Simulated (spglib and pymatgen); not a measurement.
Ba₃MgTaNbO₉: a form to analyse

Space group P3m1 (No. 156); a = b = 5.8519 Å, c = 7.1908 Å, α = β = 90.00°, γ = 120.00°

```csv
atom,site,symmetry,x,y,z
Ba,1b,3m.,0.3333,0.6667,0.0004
Ba,1c,3m.,0.6667,0.3333,0.6648
Ba,1a,3m.,0.0000,0.0000,0.3347
Mg,1b,3m.,0.3333,0.6667,0.4985
Ta,1c,3m.,0.6667,0.3333,0.1765
Nb,1a,3m.,0.0000,0.0000,0.8222
O,3d,.m.,0.5049,0.0098,0.3244
O,3d,.m.,0.1624,0.3247,0.6754
O,3d,.m.,0.3356,0.1678,0.0011
```

Task: Compute the powder pattern for Ag Kα radiation (λ = 0.560885 Å).

Result: Simulated powder pattern, Ag Kα, λ = 0.560885 Å (kinematic, ideal powder, no thermal factors, no anomalous dispersion; the 30 strongest lines at most, above 1 %, up to 2θ = 30°):

```
2θ (°)  d (Å)  I/Imax (%)                    hkl
------  -----  ----------  ---------------------
4.47    7.191         8.9                 (0001)
6.34    5.068          15             (1 0 -1 0)
7.76    4.142          13  (0 1 -1 1)+(1 0 -1 1)
8.95    3.595         3.4                 (0002)
10.98   2.932         100  (0 1 -1 2)+(1 0 -1 2)
11.00   2.926          97             (1 1 -2 0)
11.88   2.710         5.6             (1 1 -2 1)
12.71   2.534         3.0             (2 0 -2 0)
13.44   2.397         2.7                 (0003)
13.48   2.390          11  (0 2 -2 1)+(2 0 -2 1)
14.20   2.269         5.7             (1 1 -2 2)
14.87   2.167         4.4  (1 0 -1 3)+(0 1 -1 3)
15.56   2.071          67  (2 0 -2 2)+(0 2 -2 2)
16.84   1.915         2.7             (2 1 -3 0)
17.43   1.851         3.3  (1 2 -3 1)+(2 1 -3 1)
18.54   1.741         2.4  (0 2 -2 3)+(2 0 -2 3)
19.06   1.694          24  (1 0 -1 4)+(0 1 -1 4)
19.10   1.691          47  (1 2 -3 2)+(2 1 -3 2)
19.11   1.689          23             (3 0 -3 0)
21.60   1.496         3.5  (2 1 -3 3)+(1 2 -3 3)
22.05   1.466          24  (0 2 -2 4)+(2 0 -2 4)
22.10   1.463          23             (2 2 -4 0)
24.71   1.311          23  (2 1 -3 4)+(1 2 -3 4)
24.74   1.309          22  (3 1 -4 2)+(1 3 -4 2)
27.07   1.198         3.7                 (0006)
27.15   1.195          12  (0 4 -4 2)+(4 0 -4 2)
29.29   1.109          12             (1 1 -2 6)
29.34   1.107          13  (1 3 -4 4)+(3 1 -4 4)
29.37   1.106          13  (2 3 -5 2)+(3 2 -5 2)
29.38   1.106          13             (4 1 -5 0)
```

Structure: Materials Project mp-1228058, relaxed with DFT. By spglib and pymatgen, symprec 0.01 Å.
